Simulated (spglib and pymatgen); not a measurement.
Space group I4/m (No. 87); a = b = 5.3578 Å, c = 7.7386 Å, α = β = γ = 90.00°

```csv
atom,site,symmetry,x,y,z
Ca,4d,-4..,0.0000,0.5000,0.2500
Ti,2a,4/m..,0.0000,0.0000,0.0000
Mn,2b,4/m..,0.0000,0.0000,0.5000
O,4e,4..,0.0000,0.0000,0.2528
O,8h,m..,0.1974,0.3082,0.0000
```

Problem. Generate every atomic position in the conventional cell.

Solution. 20 atoms, in fractional coordinates:

```csv
atom,x,y,z
Ca,0.0000,0.5000,0.2500
Ca,0.0000,0.5000,0.7500
Ca,0.5000,0.0000,0.2500
Ca,0.5000,0.0000,0.7500
Ti,0.0000,0.0000,0.0000
Ti,0.5000,0.5000,0.5000
Mn,0.0000,0.0000,0.5000
Mn,0.5000,0.5000,0.0000
O,0.0000,0.0000,0.2528
O,0.0000,0.0000,0.7472
O,0.5000,0.5000,0.2472
O,0.5000,0.5000,0.7528
O,0.1918,0.6974,0.5000
O,0.1974,0.3082,0.0000
O,0.3026,0.1918,0.5000
O,0.3082,0.8026,0.0000
O,0.6918,0.1974,0.0000
O,0.6974,0.8082,0.5000
O,0.8026,0.6918,0.0000
O,0.8082,0.3026,0.5000
```

Coordinates from mp-1080507 of the Materials Project (computed, not measured). Worked out with spglib and pymatgen to 0.01 Å.
